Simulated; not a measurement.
Time series of an NVE run of composition Si15Sb, cell Si60Sb4, held well above this temperature first [in the run: it was liquid; density 2.66 g/cm³, volume +6 % from the start cell's]. The numbers are results of PBE (plane waves, norm-conserving potentials), not measurements. Free energies are counted from the first row's. On the run's last frame a denser k-mesh moved the forces by 0.093 eV/Å rms, the static pressure by 0.04 GPa and the free energy by 7 meV/atom, which is about how far such values are converged.

| t (fs) | F − F0 (eV) | E_kin (eV) | P (GPa) |
|---|---|---|---|
| 0.0 | 0.000 | 18.054 | -0.41 |
| 180.0 | 1.793 | 16.270 | -1.19 |
| 360.0 | 1.519 | 16.543 | 0.60 |
| 540.0 | 0.101 | 17.962 | 0.02 |
| 720.0 | 0.566 | 17.498 | -1.31 |
| 900.0 | 2.743 | 15.322 | 0.88 |
| 1080.0 | 0.869 | 17.186 | -0.82 |
| 1260.0 | 2.680 | 15.381 | -0.02 |
| 1440.0 | 0.873 | 17.190 | -0.10 |
| 1620.0 | 2.332 | 15.729 | -0.23 |
| 1800.0 | 1.693 | 16.366 | -1.46 |
| 1980.0 | 0.826 | 17.234 | -1.05 |
| 2160.0 | -0.525 | 18.577 | -0.15 |
| 2340.0 | 1.454 | 16.617 | -1.16 |
| 2520.0 | 1.850 | 16.210 | 0.70 |
| 2700.0 | 2.101 | 15.962 | 0.28 |
| 2880.0 | 0.508 | 17.549 | -0.87 |
| 3060.0 | 0.505 | 17.552 | -0.24 |
| 3240.0 | -0.103 | 18.166 | 0.09 |
| 3420.0 | -0.333 | 18.397 | 0.20 |
| 3600.0 | -0.722 | 18.782 | -1.07 |
| 3780.0 | 0.042 | 18.021 | 0.09 |
| 3960.0 | 0.826 | 17.237 | -0.16 |
| 4140.0 | -0.247 | 18.305 | -0.39 |
| 4320.0 | 0.283 | 17.779 | -1.45 |
| 4500.0 | 1.968 | 16.094 | 0.05 |
| 4680.0 | 2.391 | 15.678 | -0.38 |
| 4860.0 | 0.934 | 17.126 | -1.22 |
| 5040.0 | 1.909 | 16.154 | 0.78 |
| 5220.0 | 1.582 | 16.483 | 0.47 |
| 5400.0 | 1.250 | 16.810 | 1.12 |
| 5580.0 | 0.359 | 17.696 | 0.88 |
| 5760.0 | -0.554 | 18.612 | -0.26 |
| 5940.0 | 0.657 | 17.403 | -1.33 |

### Question
Estimate the mean temperature and pressure of the run and judge its energy conservation.

### Answer
With 3N − 3 = 189 degrees of freedom, T = 2⟨E_kin⟩/((3N − 3)k_B) = 2090 ± 16 K over all steps; mean pressure -0.31 ± 0.18 GPa; F + E_kin drifts by 0.00 meV/atom per ps, negligible against the kinetic energy of 270 meV/atom.
